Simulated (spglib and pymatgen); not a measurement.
LaSnRh: hexagonal, a = 7.5096 Å, b = 7.5096 Å, c = 4.2470 Å, α = 90.00°, β = 90.00°, γ = 120.00°.

**Question.** Compute d for (323) and (031) and their interplanar angle.

**Answer.** d(323) = 1.027 Å, d(031) = 1.931 Å, angle between normals 34.7°; both lie in the zone [-7 -3 9].

**Question.** Compute d for (3 -1 3) and (0 -1 1) and their interplanar angle.

**Answer.** d(3 -1 3) = 1.227 Å, d(0 -1 1) = 3.556 Å, angle between normals 47.6°; both lie in the zone [2 -3 -3].

**Question.** Compute d for (1 3 -1) and (-1 -1 2) and their interplanar angle.

**Answer.** d(1 3 -1) = 1.660 Å, d(-1 -1 2) = 1.848 Å, angle between normals 140.9°; both lie in the zone [5 -1 2].

The structure is the DFT-relaxed one (GGA, GGA+U or r2SCAN) of Materials Project entry mp-12378. (spglib and pymatgen; tolerance 0.01 Å.)
